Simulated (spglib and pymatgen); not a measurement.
**In5(BiS4)3 structure problem**

```cif
data_Bi12In20S48
_chemical_formula_sum 'In20 Bi12 S48'
_space_group_name_H-M_alt 'C2/m'
_space_group_IT_number 12
_space_group_name_Hall '-C 2y'
_cell_length_a 33.51718
_cell_length_b 3.92123
_cell_length_c 14.56598
_cell_angle_alpha 90.000
_cell_angle_beta 90.577
_cell_angle_gamma 90.000
loop_
_atom_site_label
_atom_site_type_symbol
_atom_site_symmetry_multiplicity
_atom_site_Wyckoff_symbol
_atom_site_fract_x
_atom_site_fract_y
_atom_site_fract_z
_atom_site_occupancy
In1 In 2 a 0.00000 0.00000 0.00000 1
In2 In 2 c 0.50000 0.50000 0.50000 1
In3 In 4 i 0.21680 0.00000 0.41780 1
In4 In 4 i 0.40240 0.00000 0.50350 1
In5 In 4 i 0.17340 0.50000 0.21970 1
In6 In 4 i 0.07160 0.00000 0.72180 1
Bi1 Bi 4 i 0.36500 0.50000 0.01470 1
Bi2 Bi 4 i 0.31980 0.00000 0.26720 1
Bi3 Bi 4 i 0.05290 0.50000 0.20990 1
S1 S 4 i 0.00600 0.00000 0.81840 1
S2 S 4 i 0.06210 0.00000 0.40140 1
S3 S 4 i 0.11440 0.00000 0.18090 1
S4 S 4 i 0.22210 0.00000 0.23910 1
S5 S 4 i 0.39500 0.00000 0.18710 1
S6 S 4 i 0.46540 0.00000 0.39360 1
S7 S 4 i 0.05310 0.50000 0.02710 1
S8 S 4 i 0.33800 0.00000 0.60180 1
S9 S 4 i 0.30470 0.50000 0.14780 1
S10 S 4 i 0.12670 0.00000 0.60450 1
S11 S 4 i 0.22800 0.00000 0.59120 1
S12 S 4 i 0.18260 0.50000 0.04160 1
```

Question: Which lines does a powder of this crystal give with Cu Kα radiation (λ = 1.54184 Å)?

Answer: Simulated powder pattern, Cu Kα, λ = 1.54184 Å (kinematic, ideal powder, no thermal factors, no anomalous dispersion; the 30 strongest lines at most, above 1 %, up to 2θ = 90°):

```json
[
 {"2θ (°)": "12.24", "d (Å)": "7.231", "I/Imax (%)": "47", "hkl": "(401)"},
 {"2θ (°)": "16.94", "d (Å)": "5.233", "I/Imax (%)": "41", "hkl": "(-6 0 1)"},
 {"2θ (°)": "24.40", "d (Å)": "3.647", "I/Imax (%)": "100", "hkl": "(-8 0 2)"},
 {"2θ (°)": "24.45", "d (Å)": "3.641", "I/Imax (%)": "70", "hkl": "(004)"},
 {"2θ (°)": "24.62", "d (Å)": "3.616", "I/Imax (%)": "42", "hkl": "(802)"},
 {"2θ (°)": "24.81", "d (Å)": "3.589", "I/Imax (%)": "52", "hkl": "(-3 1 1)"},
 {"2θ (°)": "25.08", "d (Å)": "3.551", "I/Imax (%)": "33", "hkl": "(204)"},
 {"2θ (°)": "25.96", "d (Å)": "3.433", "I/Imax (%)": "50", "hkl": "(112)"},
 {"2θ (°)": "27.02", "d (Å)": "3.300", "I/Imax (%)": "41", "hkl": "(-5 1 1)"},
 {"2θ (°)": "27.07", "d (Å)": "3.294", "I/Imax (%)": "19", "hkl": "(312)"},
 {"2θ (°)": "29.15", "d (Å)": "3.063", "I/Imax (%)": "45", "hkl": "(512)"},
 {"2θ (°)": "29.42", "d (Å)": "3.036", "I/Imax (%)": "40", "hkl": "(113)+(604)"},
 {"2θ (°)": "30.13", "d (Å)": "2.966", "I/Imax (%)": "38", "hkl": "(711)"},
 {"2θ (°)": "30.69", "d (Å)": "2.913", "I/Imax (%)": "22", "hkl": "(005)"},
 {"2θ (°)": "32.03", "d (Å)": "2.794", "I/Imax (%)": "48", "hkl": "(712)"},
 {"2θ (°)": "32.30", "d (Å)": "2.771", "I/Imax (%)": "17", "hkl": "(-10 0 3)"},
 {"2θ (°)": "32.32", "d (Å)": "2.770", "I/Imax (%)": "86", "hkl": "(513)"},
 {"2θ (°)": "33.18", "d (Å)": "2.700", "I/Imax (%)": "70", "hkl": "(910)"},
 {"2θ (°)": "37.38", "d (Å)": "2.406", "I/Imax (%)": "38", "hkl": "(-2 0 6)+(11 1 0)"},
 {"2θ (°)": "38.50", "d (Å)": "2.338", "I/Imax (%)": "46", "hkl": "(-7 1 4)+(-4 0 6)"},
 {"2θ (°)": "39.30", "d (Å)": "2.293", "I/Imax (%)": "39", "hkl": "(-3 1 5)"},
 {"2θ (°)": "41.94", "d (Å)": "2.154", "I/Imax (%)": "20", "hkl": "(13 1 0)"},
 {"2θ (°)": "46.00", "d (Å)": "1.973", "I/Imax (%)": "28", "hkl": "(915)"},
 {"2θ (°)": "46.31", "d (Å)": "1.961", "I/Imax (%)": "59", "hkl": "(020)"},
 {"2θ (°)": "46.80", "d (Å)": "1.941", "I/Imax (%)": "27", "hkl": "(15 1 0)"},
 {"2θ (°)": "48.16", "d (Å)": "1.890", "I/Imax (%)": "42", "hkl": "(716)"},
 {"2θ (°)": "49.70", "d (Å)": "1.834", "I/Imax (%)": "23", "hkl": "(117)+(621)"},
 {"2θ (°)": "53.03", "d (Å)": "1.727", "I/Imax (%)": "26", "hkl": "(-8 2 2)+(623)"},
 {"2θ (°)": "53.05", "d (Å)": "1.726", "I/Imax (%)": "18", "hkl": "(024)"},
 {"2θ (°)": "53.70", "d (Å)": "1.707", "I/Imax (%)": "20", "hkl": "(15 1 4)"}
]
```

Structure: Materials Project mp-504646, relaxed with DFT. (spglib and pymatgen; tolerance 0.01 Å.)
